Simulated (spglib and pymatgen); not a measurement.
## Gd₃Ga₂: one structure

A powder of Gd₃Ga₂ is tetragonal.

Simulated powder pattern, Mo Kα, λ = 0.71073 Å (kinematic, ideal powder, no thermal factors, no anomalous dispersion; the 18 strongest lines at most, above 1 %, up to 2θ = 45°):

| 2θ (°) | I/Imax (%) |
|---|---|
| 11.82 | 13 |
| 11.96 | 17 |
| 14.11 | 65 |
| 14.97 | 16 |
| 15.08 | 100 |
| 16.75 | 48 |
| 18.70 | 25 |
| 21.89 | 13 |
| 23.84 | 16 |
| 24.04 | 8.9 |
| 24.44 | 21 |
| 25.21 | 31 |
| 28.78 | 18 |
| 28.95 | 11 |
| 30.21 | 12 |
| 30.26 | 9.8 |
| 30.69 | 13 |
| 35.21 | 8.8 |

**Question.** What lattice and cell parameters give these lines?

**Answer.** Centring P, a = 7.716 Å, b = 7.716 Å, c = 4.374 Å, α = 90.00°, β = 90.00°, γ = 90.00°. Lines: 11.82° (210), 11.96° (111), 14.11° (201), 14.97° (220), 15.08° (211), 16.75° (310), 18.70° (002), 21.89° (410), 23.84° (411), 24.04° (222), 24.44° (331), 25.21° (312), 28.78° (511), 28.95° (412), 30.21° (203)+(440), 30.26° (521), 30.69° (213), 35.21° (621). The structure behind the pattern has space group P4/mbm (No. 127); the lines alone need not fix it.

Coordinates from mp-1985644 of the Materials Project (computed, not measured). Worked out with spglib and pymatgen to 0.01 Å.
